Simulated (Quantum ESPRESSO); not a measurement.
# MnZn: two couplings from three orders, and a test

Aim: get Heisenberg couplings of MnZn from the energies of collinear orders, with pencil and paper, and test them on an order left out of the fit.

Program: Quantum ESPRESSO 7.5. Level of theory: PBE; plane waves with SG15 PBE 1.2 potentials, no spin-orbit coupling. Results are calculated unless marked as measured.

## Step 1: Starting point

Symmetry: Pm-3m, No. 221, cubic system. The conventional cell has a = 3.070 Å, b = 3.070 Å, c = 3.070 Å, α = 90.00°, β = 90.00°, γ = 90.00°. Mn has 8 Zn at 2.66 Å nearest. Nearest to Zn lie 8 Mn at 2.66 Å. Farther neighbours are not listed.

As a file:

```cif
data_structure
_symmetry_space_group_name_H-M 'Pm-3m'
_symmetry_Int_Tables_number 221
_cell_length_a 3.0700
_cell_length_b 3.0700
_cell_length_c 3.0700
_cell_angle_alpha 90.000
_cell_angle_beta 90.000
_cell_angle_gamma 90.000
_cell_volume 28.93
loop_
_atom_site_label
_atom_site_type_symbol
_atom_site_symmetry_multiplicity
_atom_site_Wyckoff_symbol
_atom_site_fract_x
_atom_site_fract_y
_atom_site_fract_z
_atom_site_occupancy
Mn1 Mn 1 a 0.00000 0.00000 0.00000 1
Zn1 Zn 1 b 0.50000 0.50000 0.50000 1
```

The cell comes from the Crystallography Open Database.

## Step 2: The parallel order

All energies count from this run.

ASE passes magmoms on as starting_magnetization. pw.x reads values of 1 or more as Bohr magnetons; where all are smaller, it reads them as fractions of the valence charge.

File pw.py:

```python
from ase import Atoms
from ase.calculators.espresso import Espresso, EspressoProfile

atoms = Atoms(['Mn', 'Zn'],
    cell=[[3.07, 0.0, 0.0],
         [0.0, 3.07, 0.0],
         [0.0, 0.0, 3.07]],
    scaled_positions=[[0.0, 0.0, 0.0],
         [0.5, 0.5, 0.5]],
    pbc=True,
    magmoms=[3.5, 0.0])
input_data = {
    'control': {'calculation': 'scf', 'prefix': 'pwscf', 'outdir': './tmp', 'disk_io': 'nowf'},
    'system': {'ecutwfc': 70.0, 'ecutrho': 700.0, 'nbnd': 26, 'occupations': 'smearing', 'smearing': 'fd', 'degauss': 0.00999582, 'nspin': 2},
    'electrons': {'conv_thr': 4e-09, 'electron_maxstep': 150, 'mixing_beta': 0.3, 'mixing_mode': 'TF'},
}
atoms.calc = Espresso(
    profile=EspressoProfile(command='mpirun -n 4 pw.x -nk 4', pseudo_dir='pseudo'),
    pseudopotentials={'Zn': 'Zn_ONCV_PBE-1.2.upf', 'Mn': 'Mn_ONCV_PBE-1.2.upf'},
    input_data=input_data,
    kpts=(10, 10, 10),
    koffset=(0, 0, 0))
atoms.get_potential_energy()
energy = atoms.calc.results['free_energy']
print(f'free energy: {energy:.6f} eV')
print('site moments (muB):', atoms.get_magnetic_moments().round(3))
```

Run with:

```console
> OMP_NUM_THREADS=1 python3 pw.py > pw.log
```

Output:

```text
free energy: -8155.458867 eV
site moments (muB): [ 3.444 -0.069]
--- espresso.pwo ---
Program PWSCF v.7.5 starts
     [... lines left out ...]
     number of atoms/cell      =            2
     [... lines left out ...]
     number of electrons       =        35.00
     number of Kohn-Sham states=           26
     kinetic-energy cutoff     =      70.0000  Ry
     charge density cutoff     =     700.0000  Ry
     scf convergence threshold =      4.0E-09
     [... lines left out ...]
     48 Sym. Ops., with inversion, found
     [... lines left out ...]
     number of k points=    56  Fermi-Dirac smearing, width (Ry)=  0.0100
     [... lines left out ...]
     iteration # 14     ecut=    70.00 Ry     beta= 0.30
     [... lines left out ...]
     Magnetic moment per site  (integrated on atomic sphere of radius R)
     atom   1 (R=0.357)  charge= 13.4693  magn=  3.4443
     atom   2 (R=0.357)  charge= 18.7779  magn= -0.0690
     [... lines left out ...]
     the Fermi energy is    15.8442 ev
!    total energy              =    -599.41522326 Ry
     estimated scf accuracy    <          1.2E-10 Ry
     smearing contrib. (-TS)   =      -0.00653141 Ry
     [... lines left out ...]
     total magnetization       =     3.43 Bohr mag/cell
     absolute magnetization    =     3.77 Bohr mag/cell
     convergence has been achieved in  14 iterations
   JOB DONE.
```

The job ended after 38 s (4 MPI ranks of Intel Xeon Platinum 8259CL at 2.50GHz (Skylake/Cascade Lake), shared host; peak memory 0.56 GiB).

Spin moment in the atom's sphere by atom:

```tsv
atom	spin moment in the atom's sphere (μB)
Mn1	3.44
Zn2	-0.07
```

Numbers from this step:

```yaml
smearing_term_ts: 0.08886 eV
magnetization: 3.433 μB
absolute_magnetization: 3.769 μB
final_state: ferromagnetic
```

## Step 3: The orders used for the fit

The other orders were run with the same settings, on meshes that hold the same points. Free energies are divided by the number of Mn atoms; q is in fractions of the reciprocal vectors of the first run's cell.

```tsv
order	atoms	mesh	free energy (eV)	eV per Mn	largest moment (μB)
F +	2	10×10×10	-8155.4596	-8155.4596	3.44
AF q=(0,1/2,1/2) +-	4	10×5×10	-16310.6185	-8155.3093	3.48
AF q=(1/2,1/2,1/2) +-	4	5×10×10	-16311.0009	-8155.5005	3.54
```

## Step 4: Counting neighbours

With E = −Σ J e_i·e_j over ordered pairs of unit vectors, turning a neighbour from parallel to opposed costs 2J a Mn atom. So an order lies 2 Σ n J over the parallel one, n being the opposed neighbours in each shell.

```tsv
shell	distance (Å)	neighbours	opposed in AF q=(0,1/2,1/2) +-	opposed in AF q=(1/2,1/2,1/2) +-	opposed in AF q=(0,0,1/2) +-
J1	3.07	6	4	6	2
J2	4.34	12	8	0	8
J3	5.32	8	0	8	8
```

Only J1 and J2 are kept.

## Step 5: Solving

```
2 × 4 × J1 + 2 × 8 × J2 = +150.3 meV    (AF q=(0,1/2,1/2) +-)
2 × 6 × J1 = -40.9 meV    (AF q=(1/2,1/2,1/2) +-)
J1 = -3.41 meV
J2 = +11.10 meV
```

## Step 6: The test

The couplings now give the orders that were left out:

```
2 × 2 × (-3.41) + 2 × 8 × (+11.10) = +164.0 meV    (AF q=(0,0,1/2) +-)
```

The runs themselves:

```tsv
order	atoms	mesh	free energy (eV)	eV per Mn	largest moment (μB)	over the parallel order (meV)	foretold (meV)
AF q=(0,0,1/2) +-	4	10×10×5	-16310.8375	-8155.4187	3.48	+40.8	+164.0
```

## Step 7: What came out

* J1 (Mn–Mn at 3.07 Å): -3.41 meV
* J2 (Mn–Mn at 4.34 Å): 11.1 meV
* largest miss on the orders left out: 123 meV

The model misses the order left out by 123 meV, 82 % of the largest energy difference, so it fails: these couplings alone don't describe the crystal. The largest moment changes by 2.7 % between the orders. Shells that were dropped are folded into the couplings or show in the miss. Energies are free energies at an electronic temperature of 1580 K, which lowers moments and differences where the moments are itinerant.

[Logs and program files are shortened in this print: banners, set-up blocks, solver, clock and traceback lines can be left out without a mark of their own.]

[Logs are printed without paths, hosts, clocks, repeated set-up lines and the standing remarks that a program may print on its own settings, such as how far it seeks lower states.]

[Hosts, paths, dates, database ids (printed as entryN), source tags and the programs' standing remarks are cut or masked in the printed files.]

[Where a cell is said to come from a database of computed structures, the database is the Materials Project.]
